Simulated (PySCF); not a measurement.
Gas-phase reaction: 3 SiHCl + SiH₂Cl → 2 SiCl₂ + Si₂H₅

Energies from PySCF (xtb for GFN2), thermal terms from the rigid-rotor harmonic-oscillator model, ideal gas at 1 bar. † marks an energy on the PBE0/def2-TZVP geometry and frequencies; other levels use their own. MP2 and CCSD(T) freeze the core. Open shells (unrestricted): SiH₂Cl (multiplicity 2), Si₂H₅ (multiplicity 2); the rest are closed-shell singlets. GFN2 has no spin-polarisation term. SiHCl, SiH₂Cl, Si₂H₅: computed as isolated molecules; such fragments, hydroxides, amides, oligomers or adducts are transient or little studied in the gas. MP2 isn't extrapolated to the basis-set limit; its ΔH°(298 K) is -314.1 kJ in def2-SVP and -319.5 kJ in def2-TZVPP. CCSD(T) isn't extrapolated to the basis-set limit; its ΔH°(298 K) is -293.7 kJ in def2-SVP and -300.8 kJ in def2-TZVPP. The harmonic model lacks anharmonicity and excited electronic states, which grow with temperature; levels with a mode under 35 cm⁻¹ are left out. Internal rotation in Si₂H₅ is treated as a harmonic vibration of one conformer, which makes the entropy rough.

```csv
level,"ΔE electronic, kJ","ΔH°(298 K), kJ","ΔS°(298 K), J/K","ΔG°(800 K), kJ"
CCSD(T)/def2-TZVPP†,-313,-301,-160,-176
GFN2-xTB,-208,-198,-157,-76
HF/def2-TZVP†,-278,-266,-160,-141
M06-2X/def2-TZVP†,-313,-301,-160,-175
MP2/def2-SVP†,-326,-314,-160,-189
PBE0/def2-QZVP†,-334,-322,-160,-197
LDA/def2-TZVP†,-369,-357,-160,-232
ωB97M-V/def2-TZVP†,-317,-305,-160,-179
ωB97X-V/def2-TZVP†,-329,-317,-160,-192
```
ΔH° is lowest at LDA/def2-TZVP† and highest at GFN2-xTB. No reference value is set beside these.
